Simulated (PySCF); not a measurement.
Vertical excitations of a molecule C3H6O2Si from PySCF with TDDFT-B3LYP/def2-SVPD, as energy in eV (oscillator strength): 4.73 (0.003), 5.40 (0.177), 6.71 (0.014), 6.91 (0.000), 6.94 (0.003), 7.15 (0.008), 7.23 (0.004), 7.29 (0.196), 7.32 (0.014), 7.41 (0.019). Lowest triplet (TDA): 4.07 eV. Coordinates come from a PBE0-D3(BJ)/def2-SVP optimisation. One conformer was computed; it need not be the lowest.

Q: Identify the compound among the candidates.
A. C#CC[SiH](O)O
B. C=COC(=O)[SiH3]
C. OC[Si@@H]1C=CO1
D. O=C1CO[SiH2]C1

A: B, C=COC(=O)[SiH3]
